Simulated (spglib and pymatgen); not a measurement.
```cif
data_Er2Ru4Si4
_chemical_formula_sum 'Er2 Si4 Ru4'
_space_group_name_H-M_alt 'I4/mmm'
_space_group_IT_number 139
_space_group_name_Hall '-I 4 2'
_cell_length_a 4.15386
_cell_length_b 4.15386
_cell_length_c 9.45996
_cell_angle_alpha 90.000
_cell_angle_beta 90.000
_cell_angle_gamma 90.000
loop_
_atom_site_label
_atom_site_type_symbol
_atom_site_symmetry_multiplicity
_atom_site_Wyckoff_symbol
_atom_site_fract_x
_atom_site_fract_y
_atom_site_fract_z
_atom_site_occupancy
Er1 Er 2 a 0.00000 0.00000 0.00000 1
Si1 Si 4 e 0.00000 0.00000 0.36848 1
Ru1 Ru 4 d 0.00000 0.50000 0.25000 1
```

Q: Do the factor-group analysis of the Γ-point phonons.

A: Point group 4/mmm, 5 atoms in the primitive cell, 15 modes. Γ = A1g + B1g + 2Eg + 3A2u + 3Eu. Acoustic: A2u + Eu. IR active: 2A2u + 2Eu. Raman active: A1g + B1g + 2Eg. Silent: none. (Labels as in phonopy's character tables, standard setting.)

Q: Which tensor components does the point group allow?

A: 
| Property | Value |
|---|---|
| Point group | 4/mmm |
| Centre of inversion | yes |
| Chiral (Sohncke) group | no |
| Spontaneous polarisation | forbidden |
| Dielectric tensor | 2 independent; non-zero ε11, ε22, ε33 |
| Piezoelectric tensor | all zero |
| Elastic tensor | 6 independent; non-zero C11, C12, C13, C22, C23, C33, C44, C55, C66 |

(Cartesian frame: a along x, b in the xy plane; Voigt indices.)

The structure is the DFT-relaxed one (GGA, GGA+U or r2SCAN) of Materials Project entry mp-5022. Worked out with spglib and pymatgen to 0.01 Å.
